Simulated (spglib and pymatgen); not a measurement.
```cif
data_H24B24Cs8
_chemical_formula_sum 'Cs8 B24 H24'
_space_group_name_H-M_alt 'Fm-3m'
_space_group_IT_number 225
_space_group_name_Hall '-F 4 2 3'
_cell_length_a 9.72956
_cell_length_b 9.72956
_cell_length_c 9.72956
_cell_angle_alpha 90.000
_cell_angle_beta 90.000
_cell_angle_gamma 90.000
loop_
_atom_site_label
_atom_site_type_symbol
_atom_site_symmetry_multiplicity
_atom_site_Wyckoff_symbol
_atom_site_fract_x
_atom_site_fract_y
_atom_site_fract_z
_atom_site_occupancy
Cs1 Cs 8 c 0.25000 0.25000 0.25000 1
B1 B 24 e 0.00000 0.00000 0.12574 1
H1 H 24 e 0.00000 0.00000 0.25008 1
```

Q: Do the factor-group analysis of the Γ-point phonons.

A: Point group m-3m, 14 atoms in the primitive cell, 42 modes. Γ = 2A1g + 2Eg + 2T1g + 3T2g + 5T1u + 2T2u. Acoustic: T1u. IR active: 4T1u. Raman active: 2A1g + 2Eg + 3T2g. Silent: 2T1g + 2T2u. (Labels as in phonopy's character tables, standard setting.)

Coordinates from mp-23951 of the Materials Project (computed, not measured). (spglib and pymatgen; tolerance 0.01 Å.)
